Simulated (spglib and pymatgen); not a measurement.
## YMnO3: a form to analyse

```cif
data_Mn2O6Y2
_chemical_formula_sum 'Y2 Mn2 O6'
_space_group_name_H-M_alt 'P63/mmc'
_space_group_IT_number 194
_space_group_name_Hall '-P 6c 2c'
_cell_length_a 3.58207
_cell_length_b 3.58207
_cell_length_c 11.25356
_cell_angle_alpha 90.000
_cell_angle_beta 90.000
_cell_angle_gamma 120.000
loop_
_atom_site_label
_atom_site_type_symbol
_atom_site_symmetry_multiplicity
_atom_site_Wyckoff_symbol
_atom_site_fract_x
_atom_site_fract_y
_atom_site_fract_z
_atom_site_occupancy
Y1 Y 2 a 0.00000 0.00000 0.00000 1
Mn1 Mn 2 c 0.33333 0.66667 0.25000 1
O1 O 4 f 0.33333 0.66667 0.08452 1
O2 O 2 b 0.00000 0.00000 0.25000 1
```

**Question.** List the strongest reflections for neutron radiation (λ = 1.5401 Å).

**Answer.** Simulated powder pattern, neutron, λ = 1.5401 Å (kinematic, ideal powder, no thermal factors, coherent scattering alone; the 30 strongest lines at most, above 1 %, up to 2θ = 90°):

```csv
2θ (°),d (Å),I/Imax (%),hkl
15.73,5.627,43,(0002)
28.75,3.102,29,(1 0 -1 0)
29.84,2.991,2.0,(1 0 -1 1)
31.77,2.813,1.2,(0004)
32.93,2.717,3.6,(1 0 -1 2)
37.58,2.391,67,(1 0 -1 3)
43.37,2.084,100,(1 0 -1 4)
48.48,1.876,1.4,(0006)
50.93,1.791,51,(1 1 -2 0)
53.64,1.707,26,(1 1 -2 2)
57.34,1.605,6.4,(1 0 -1 6)
59.53,1.551,8.0,(2 0 -2 0)
61.28,1.511,2.3,(1 1 -2 4)
61.99,1.495,1.2,(2 0 -2 2)
64.99,1.433,27,(2 0 -2 3)
69.07,1.358,48,(2 0 -2 4)
72.95,1.295,4.6,(1 1 -2 6)
73.89,1.281,42,(1 0 -1 8)
80.22,1.195,4.1,(2 0 -2 6)
82.11,1.173,11,(2 1 -3 0)
83.21,1.160,20,(1 0 -1 9)
84.27,1.148,1.7,(2 1 -3 2)
86.36,1.125,2.7,(0 0 0 10)
86.96,1.119,38,(2 1 -3 3)
88.23,1.106,2.3,(1 1 -2 8)
```

Coordinates from mp-19227 of the Materials Project (computed, not measured). (spglib and pymatgen; tolerance 0.01 Å.)
